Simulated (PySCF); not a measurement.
Gas-phase reaction: H2BNH2 + Cl2 → BCl2NH2 + 2 H

Energies from PySCF, thermal terms from the rigid-rotor harmonic-oscillator model, ideal gas at 1 bar. † marks an energy on the PBE0/def2-TZVP geometry and frequencies; other levels use their own. CCSD(T) freezes the core. 6-31G* has spherical d functions here. Open shells (unrestricted): H (multiplicity 2); the rest are closed-shell singlets. B3LYP is the form with VWN-RPA correlation. H2BNH2, BCl2NH2: computed as isolated molecules; such fragments, hydroxides, amides, oligomers or adducts are transient or little studied in the gas. CCSD(T) isn't extrapolated to the basis-set limit; its ΔH°(298 K) is 53.5 kJ in def2-SVP and 100.3 kJ in def2-TZVPP. The harmonic model lacks anharmonicity and excited electronic states, which grow with temperature; levels with a mode under 35 cm⁻¹ are left out. Internal rotation in BCl2NH2 is treated as a harmonic vibration of one conformer, which makes the entropy rough.

ΔH° and ΔS° at 298 K: B3LYP/6-31G* 108 kJ, 72 J/K; CCSD(T)/def2-TZVPP† 100 kJ, 73 J/K; PBE/def2-TZVP† 101 kJ, 73 J/K; PBE0/def2-QZVP† 94 kJ, 73 J/K.

**Question.** With the heat capacities included, give log10 K (1 bar) at 600, 800, 1400, 1800, 2000 K from B3LYP/6-31G*, CCSD(T)/def2-TZVPP†, PBE/def2-TZVP†, PBE0/def2-QZVP†.

**Answer.** 
```tsv
T (K)	B3LYP/6-31G*	CCSD(T)/def2-TZVPP†	PBE/def2-TZVP†	PBE0/def2-QZVP†
600	-5.3	-4.6	-4.7	-4.1
800	-2.8	-2.2	-2.3	-1.8
1400	0.8	1.1	1.1	1.4
1800	1.9	2.2	2.2	2.4
2000	2.3	2.6	2.5	2.7
```
